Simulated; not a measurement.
# Convergence series on OsC (P6/mmm, 6 atoms in the cell)

```
OsC
1.0
    5.30874     0.00000     0.00000
   -2.65437     4.59750     0.00000
    0.00000     0.00000     4.28369
Os C
3 3
Direct
  0.50000   0.00000   0.00000
  0.50000   0.50000   0.00000
  0.00000   0.50000   0.00000
  0.00000   0.00000   0.00000
  0.33333   0.66667   0.50000
  0.66667   0.33333   0.50000
```

Computed with PBE (plane waves, PAW).

The starting cell was generated: these elements placed on a structure prototype, without a prior relaxation; it need not be a known phase or ordering of this composition. Spin polarisation is off. In the base run, with a pressure of about -33 GPa the cell is away from its equilibrium volume at this level. The program's pressure includes its estimate of the finite-basis (Pulay) stress.

Held fixed: hamiltonian.xc = pbe; hamiltonian.pseudopotentials = {kind: paw} (the program's default PAW files); scf.occupations.method = gaussian; scf.occupations.width = 0.05 eV.

ΔF is the free energy per atom less that of the last row (18 18 19).

```tsv
kpoints.mp_grid.grid	ΔF (meV/atom)	pressure (GPa)	k-points	iterations
1 1 1	626.6	-28.25	1	33
2 2 2	-69.1	-32.14	4	11
2 2 3	3.7	-32.96	4	10
3 3 3	20.4	-32.36	6	8
4 4 4	-36.0	-34.23	12	7
5 5 5	-1.76	-33.36	15	7
6 6 6	-1.43	-33.49	28	7
7 7 7	0.12	-33.15	32	7
8 8 9	3.3	-33.21	50	8
10 10 10	0.54	-33.18	84	8
11 11 12	0.38	-33.22	112	7
14 14 15	-0.13	-33.31	192	7
18 18 19	0.00	-33.25	370	8
```

Keys are those of the program.
